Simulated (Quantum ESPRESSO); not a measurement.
Ba in SrHI: quadrupolar couplings

Host, cell and atoms relaxed with PBE and no dispersion term (field gradients by PBE PAW (JTH datasets; density from pw.x of a modified build of Quantum ESPRESSO, gradients reconstructed from it by a script), 30 Ha, k-mesh 5×5×3 through Γ):

```
site             site symmetry  Vzz (a.u.)   η_Q       ∣C_Q∣ (MHz)
---------------  -------------  ----------  ----  ----------------
Sr (atoms 1, 2)            4mm       0.322  0.00       23.1 (⁸⁷Sr)
H (atoms 3, 4)            -4m2  under 0.02     –  under 0.013 (²H)
I (atoms 5, 6)             4mm      -0.312  0.00       51.0 (¹²⁷I)
```

Its cell: a = 4.275 Å, b = 4.275 Å, c = 9.900 Å, α = 90.00°, β = 90.00°, γ = 90.00°.

Changed cell (atom 1 is the new one; 30 Ha, k-mesh 5×5×3 through Γ):

```xyz
6
Lattice="4.4516 0.0000 0.0000 0.0000 4.4516 0.0000 0.0000 0.0000 9.2279" Properties=species:S:1:pos:R:3 pbc="T T T"
Ba     0.0000     2.2258     1.3837
Sr     2.2258     0.0000     7.8614
H      2.2258     2.2258    -0.0793
H      0.0000     0.0000    -0.0793
I      0.0000     2.2258     6.3826
I      2.2258     0.0000     2.9868
```
The cell was made here from a computed Materials Project entry: one of 2 Sr replaced by Ba, cell and atoms relaxed (PBE without dispersion, pw.x of Quantum ESPRESSO, symmetry kept). The parent is SrHI in P4/nmm; whether this form has been observed was not checked. The swapped cell is a model, not a known phase. Stability against distortions was not tested. The layers lie 3.4 Å apart; this gap hangs on dispersion, and neither it nor the stacking was checked against the measured crystal.

Quadrupole moments taken as inputs (sizes, barn, from the tables of PySCF and pymatgen): ⁸⁷Sr 0.305, ²H 0.00286, ¹²⁷I 0.696, ¹³⁷Ba 0.245.

Convention: |Vzz| is the largest principal value, η_Q = (Vxx − Vyy)/Vzz, |C_Q| = |eQVzz/h|. Cores are frozen. Ba, Sr, I had no test against all-electron runs. Spin–orbit coupling is left out, a limit on Ba, I. The structure is static (0 K, no zero-point motion).

Q: What do the sites of the changed cell show?

A: 
| site | distance to atom 1 (Å) | Vzz (a.u.) | η_Q | ∣C_Q∣ (MHz) |
|---|---|---|---|---|
| Ba (atom 1) | – | 0.493 | 0.00 | 28.4 |
| Sr (atom 2) | 4.18 | 0.386 | 0.00 | 27.6 |
| H (atoms 3, 4) | 2.66 | under 0.02 | – | under 0.013 |
| I1 (atom 5) | 4.23 | -0.595 | 0.00 | 97.3 |
| I2 (atom 6) | 3.53 | under 0.02 | – | under 3.3 |
The swap repeats in every cell, so this is an ordered compound and not a dilute impurity.
